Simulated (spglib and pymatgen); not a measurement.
# LaAu structure problem

```yaml
crystal:
  lattice:
    - [7.65052, 0.00000, 0.00000]
    - [0.00000, 4.89360, 0.00000]
    - [0.00000, 0.00000, 5.88454]
  atoms:
    - { symbol: La, position: [0.18783, 0.25000, 0.64701] }
    - { symbol: La, position: [0.81217, 0.75000, 0.35299] }
    - { symbol: La, position: [0.31217, 0.75000, 0.14701] }
    - { symbol: La, position: [0.68783, 0.25000, 0.85299] }
    - { symbol: Au, position: [0.03993, 0.25000, 0.15131] }
    - { symbol: Au, position: [0.96007, 0.75000, 0.84869] }
    - { symbol: Au, position: [0.46007, 0.75000, 0.65131] }
    - { symbol: Au, position: [0.53993, 0.25000, 0.34869] }
```

**Question.** Write the same structure as an XYZ file.

**Answer.** 
```xyz
8
Lattice="7.6505 0.0000 0.0000 0.0000 4.8936 0.0000 0.0000 0.0000 5.8845" Properties=species:S:1:pos:R:3 pbc="T T T"
La     1.4370     1.2234     3.8074
La     6.2135     3.6702     2.0772
La     2.3883     3.6702     0.8651
La     5.2623     1.2234     5.0195
Au     0.3055     1.2234     0.8904
Au     7.3450     3.6702     4.9942
Au     3.5198     3.6702     3.8327
Au     4.1307     1.2234     2.0519
```

Coordinates from mp-1025399 of the Materials Project (computed, not measured). Analysis: spglib and pymatgen, 0.01 Å.
